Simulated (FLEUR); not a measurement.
A self-consistent single point of AlN (F-43m, 2 atoms in the cell) with FLEUR.

Level of theory: PBEsol, all-electron FLAPW (FLEUR), scalar-relativistic valence in FLEUR.

```xyz
2
Lattice="0.0000 2.1900 2.1900 2.1900 0.0000 2.1900 2.1900 2.1900 0.0000" Properties=species:S:1:pos:R:3 pbc="T T T"
Al     0.0000     0.0000     0.0000
N      1.0950     1.0950     1.0950
```

Reference input (self-consistent single point, DFT, PBE, all-electron FLAPW (FLEUR), scalar-relativistic valence): Kmax = 4.5 1/bohr; GmaxXC = 15.8 1/bohr; xcFunctional = pbe; jspins = 1; l_soc = F; mode = hist; fermiSmearingEnergy = 0.00036749 Htr; mesh (inpgen div1-3) = 10 10 10; inpgen gamma flag = true; Gmax = 15.8 1/bohr; numbands = 0; maxIterBroyd = 15. This run's input differs from it in these lines:

```diff
@@ -14,2 +14,3 @@
 &comp jspins=1 /
+&exco xctyp='PBEs' /
 &kpt div1=10 div2=10 div3=10 gamma=t /
@@ -26,3 +27,3 @@
       <coreElectrons ctail="T" frcor="F" kcrel="0" coretail_lmax="0"/>
-      <xcFunctional name="pbe" relativisticCorrections="F"/>
+      <xcFunctional name="PBEs" relativisticCorrections="F"/>
       <magnetism jspins="1"/>
```

The program printed (abridged):

```
 Iteration:     1   Distance:      26.65670185 me/bohr^3
 Iteration:     2   Distance:      23.12606617 me/bohr^3
 Iteration:     3   Distance:       8.25631025 me/bohr^3
 Iteration:     4   Distance:       4.79222075 me/bohr^3
 Iteration:     5   Distance:       0.72111298 me/bohr^3
   [... 5 lines left out ...]
 Iteration:    11   Distance:       0.00057780 me/bohr^3
 Iteration:    12   Distance:       0.00008513 me/bohr^3
 Iteration:    13   Distance:       0.00002932 me/bohr^3
 Iteration:    14   Distance:       0.00000277 me/bohr^3
 Run finished successfully
 Stop message:
   Structural relaxation: Done

[file out, last iteration]
             iter=     15
[...]
          total density-effective poten   -4.5251083898E+02
          total charge density-energy d   -2.4913415281E+01
 Updated energy parameters for spin:           1
[...]
 fermi energy and band-weighting factors:

[...]
FERMIE:
          first approx. to ef    (T=0)  :   0.236113 htr   (energy of the highest occ. eigenvalue)
          number of occ. states  (T=0)  :        188
          first approx. to seigv (T=0)  :   0.406168 htr
          sum of weights of occ. states :   4.000000
          sum of semicore charge        :   0.000000 e
FERHIS:  Fermi-Energy by histogram:
          bandgap                     :   0.117730 htr
   [... lines left out ...]
          charge neutrality (T=0)     :   0.000000    (zero if the highest occ. eigenvalue is "entirely" occupied)
 Direct bandgap for spin            1 :   0.14952632226136486       Htr
 ---->    free energy=                      -297.0077100627 htr
   [... lines left out ...]
      extrapolation for T->0
 ---->    total electron energy=            -297.0077100627 htr
 ***** TOTAL FORCES ON ATOMS *****
 TOTAL FORCE FOR ATOM TYPE=  1  X=  0.000   Y=  0.000   Z=  0.000
                       FX_TOT= 0.000000 FY_TOT= 0.000000 FZ_TOT= 0.000000
 TOTAL FORCE FOR ATOM TYPE=  2  X=  2.069   Y=  2.069   Z=  2.069
                       FX_TOT= 0.000000 FY_TOT= 0.000000 FZ_TOT= 0.000000
 Structural relaxation: Done
```

The run converged in 14 iterations. FLEUR gives forces in its relaxation mode, with a further iteration, so its stop message speaks of a relaxation. Against the reference run the gap on the mesh goes from 3.332 to 3.204 eV.

The starting cell has typed, rounded lattice constants, without a prior relaxation at this level. Values depend on the basis (sphere radii, cutoffs, local orbitals), which need not be converged.
